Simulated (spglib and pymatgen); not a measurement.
Space group Immm (No. 71); a = 8.886 Å, b = 8.887 Å, c = 9.302 Å, α = β = γ = 90.00°

| atom | site | symmetry | x | y | z |
|---|---|---|---|---|---|
| Sc | 8m | .m. | 0.2177 | 0.0000 | 0.2656 |
| Sc | 8l | m.. | 0.0000 | 0.2974 | 0.1875 |
| Sc | 8n | ..m | 0.3091 | 0.2137 | 0.0000 |
| In | 2a | mmm | 0.0000 | 0.0000 | 0.0000 |
| In | 2c | mmm | 0.0000 | 0.0000 | 0.5000 |
| Co | 4f | 2mm | 0.1256 | 0.5000 | 0.0000 |
| Co | 4j | mm2 | 0.5000 | 0.0000 | 0.1165 |

Problem. Which lines does a powder of this crystal give with Cu Kα radiation (λ = 1.54184 Å)?

Solution. Simulated powder pattern, Cu Kα, λ = 1.54184 Å (kinematic, ideal powder, no thermal factors, no anomalous dispersion; the 30 strongest lines at most, above 1 %, up to 2θ = 90°):

| 2θ (°) | d (Å) | I/Imax (%) | hkl |
|---|---|---|---|
| 19.08 | 4.651 | 17 | (002) |
| 19.98 | 4.444 | 45 | (020)+(200) |
| 23.80 | 3.739 | 9.1 | (112) |
| 27.77 | 3.213 | 9.0 | (202)+(022) |
| 28.41 | 3.142 | 5.4 | (220) |
| 31.84 | 2.810 | 9.8 | (130)+(310) |
| 34.45 | 2.604 | 100 | (222) |
| 36.76 | 2.445 | 30 | (123)+(213) |
| 37.39 | 2.405 | 47 | (312)+(132) |
| 37.76 | 2.383 | 38 | (321)+(231) |
| 38.72 | 2.326 | 15 | (004) |
| 40.61 | 2.222 | 39 | (040)+(400) |
| 41.40 | 2.181 | 12 | (114) |
| 42.19 | 2.142 | 11 | (033)+(303) |
| 43.08 | 2.100 | 4.7 | (411)+(141) |
| 43.94 | 2.060 | 5.4 | (024)+(204) |
| 49.90 | 1.827 | 7.5 | (242)+(422) |
| 50.09 | 1.821 | 7.5 | (015)+(105) |
| 50.97 | 1.792 | 21 | (314)+(134) |
| 52.41 | 1.746 | 7.7 | (431)+(501) |
| 57.35 | 1.606 | 7.3 | (044)+(404) |
| 58.59 | 1.575 | 5.8 | (305)+(035) |
| 58.78 | 1.571 | 4.6 | (440) |
| 60.77 | 1.524 | 7.8 | (530)+(350) |
| 64.32 | 1.448 | 18 | (352)+(532) |
| 67.12 | 1.395 | 11 | (514)+(154) |
| 69.21 | 1.357 | 8.5 | (316)+(136) |
| 69.93 | 1.345 | 4.7 | (262) |
| 74.43 | 1.275 | 17 | (534)+(354) |
| 88.41 | 1.106 | 5.1 | (554)+(174) |

Structure: Materials Project mp-1209292, relaxed with DFT. Worked out with spglib and pymatgen to 0.01 Å.
